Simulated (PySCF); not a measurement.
Computed with B3LYP-D3(BJ)/def2-TZVP // PBE-D3(BJ)/def2-SVP (PySCF). Gas-phase values, no solvent. One relaxed conformer stands for a flexible species; it need not be the lowest. B3LYP has the VWN-RPA correlation part, as in Gaussian. 

Reference species: [Zr(OH)3(NH2)] (neutral, multiplicity 1).

```json
{
  "coordination_number": "4",
  "mean_distance_from_the_central_atom_to_its_bonded_neighbours": "1.975 Å"
}
```

Changed species: [Zr(OH)4] (0 of 4 OH replaced by NH2; the reference has 1 of 4 OH replaced by NH2).

Task: Give the shifts of the coordination number and mean distance from the central atom to its bonded neighbours.

Result: the coordination number hardly moves; the mean distance from the central atom to its bonded neighbours drops by 0.036 Å, to 1.939 Å.
